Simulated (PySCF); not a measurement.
Gas-phase reaction: 4 C2F5 + 2 C3H8 = 5 CH2FCF3 + 2 C2H3 (vinyl)

Computed with PySCF and rigid-rotor harmonic-oscillator thermochemistry at 1 bar. † marks an energy on the PBE0/def2-TZVP geometry and frequencies; other levels use their own. Open shells (unrestricted): C2F5 (multiplicity 2), C2H3 (vinyl) (multiplicity 2); the rest are closed-shell singlets. B3LYP is the form with VWN-RPA correlation. C2F5: computed as isolated molecules; such fragments, hydroxides, amides, oligomers or adducts are transient or little studied in the gas.

| level | ΔH°(298 K), kJ |
|---|---|
| B3LYP/def2-TZVP† | … |
| M06-2X/def2-TZVP† | -130 |
| PBE/def2-SVP | -19 |
| PBE/def2-TZVP† | … |
| r2SCAN/def2-TZVP† | -63 |
| ωB97M-V/def2-TZVP† | … |

### Question
Fill in the missing entries.

### Answer

- B3LYP/def2-TZVP†, ΔH°(298 K), kJ: -122
- PBE/def2-TZVP†, ΔH°(298 K), kJ: -68
- ωB97M-V/def2-TZVP†, ΔH°(298 K), kJ: -122
